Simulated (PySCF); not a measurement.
Gas-phase reaction: BF₃ + 2 BCl₂ = 3 BClF + Cl

Computed with PySCF and rigid-rotor harmonic-oscillator thermochemistry at 1 bar. The comparison is the NASA 1993 polynomial table, which mixes measured and estimated data. After a fit of one offset per element over all species, the range-separated, M06-2X, PBE0/def2-QZVP and CCSD(T)/def2-TZVPP enthalpies, where run, lie to one side of the table for BCl₂ (+48 kJ/mol), BClF (+50 kJ/mol): a fault of the table's entry, another state or a shared error of the levels is possible; this was not checked at source. † marks an energy on the PBE0/def2-TZVP geometry and frequencies; other levels use their own. CCSD(T) freezes the core. Open shells (unrestricted): BCl₂ (multiplicity 2), BClF (multiplicity 2), Cl (multiplicity 2); the rest are closed-shell singlets. Spin-orbit splitting is ignored; it lowers the true energy and changes the entropy of Cl. For this reaction the table lies outside the span of B3LYP, CCSD(T), M06-2X, MP2, PBE0, r2SCAN, ωB97M-V, ωB97X-V in their largest bases here; which side is off was not settled. CCSD(T) isn't extrapolated to the basis-set limit. The table's entry may be an old estimate for BCl₂, BClF (not checked at source).

| level | ΔH°(298 K), kJ |
|---|---|
| table | 474.6 |
| CCSD(T)/def2-TZVPP† | [?] |
| PBE0/def2-QZVP† | 522.9 |
| PBE0/def2-SVP† | [?] |
| PBE0/def2-TZVP | 524.7 |
| LDA/def2-TZVP† | 596.8 |
| ωB97M-V/def2-TZVP† | [?] |
| ωB97X-V/def2-TZVP† | [?] |

Q: What belongs in the gaps?

A: 
- CCSD(T)/def2-TZVPP†, ΔH°(298 K), kJ: 527.0
- PBE0/def2-SVP†, ΔH°(298 K), kJ: 534.3
- ωB97M-V/def2-TZVP†, ΔH°(298 K), kJ: 539.7
- ωB97X-V/def2-TZVP†, ΔH°(298 K), kJ: 531.5
